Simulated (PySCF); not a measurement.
Gas-phase reaction: 3 SnHCl₃ ⇌ 2 SnCl₄ + H₂ + SnHCl

Method: PySCF energies (xtb for GFN2) plus ideal-gas RRHO corrections (1 bar). † marks an energy on the PBE0/def2-TZVP geometry and frequencies; other levels use their own. MP2 freezes the core. All species are closed-shell singlets. Sn: scalar-relativistic def2 core potential, no spin-orbit coupling. SnHCl₃, SnHCl: computed as isolated molecules; such fragments, hydroxides, amides, oligomers or adducts are transient or little studied in the gas. MP2 isn't extrapolated to the basis-set limit; its ΔH°(298 K) is 69.3 kJ in def2-SVP and 55.5 kJ in def2-TZVPP. The harmonic model lacks anharmonicity and excited electronic states, which grow with temperature; levels with a mode under 35 cm⁻¹ are left out. Soft modes under 120 cm⁻¹ make the harmonic entropy rough for SnHCl₃, SnCl₄.

| level | ΔE electronic, kJ | ΔH°(298 K), kJ | ΔS°(298 K), J/K | ΔG°(1400 K), kJ |
|---|---|---|---|---|
| BLYP/def2-TZVP† | 27 | 20 | 103 | -126 |
| GFN2-xTB | -71 | -70 | 103 | -210 |
| HF/def2-TZVP† | 79 | 72 | 103 | -74 |
| MP2/def2-SVP† | 76 | 69 | 103 | -77 |
| MP2/def2-TZVPP† | 62 | 56 | 103 | -91 |
| PBE0/def2-QZVP† | 73 | 66 | 103 | -80 |
| PBE0/def2-SVP† | 77 | 70 | 103 | -76 |
| r2SCAN/def2-TZVP† | 68 | 61 | 103 | -85 |
| ωB97M-V/def2-TZVP† | 70 | 63 | 103 | -83 |
ΔH° is lowest at GFN2-xTB and highest at HF/def2-TZVP†. No reference value is set beside these.
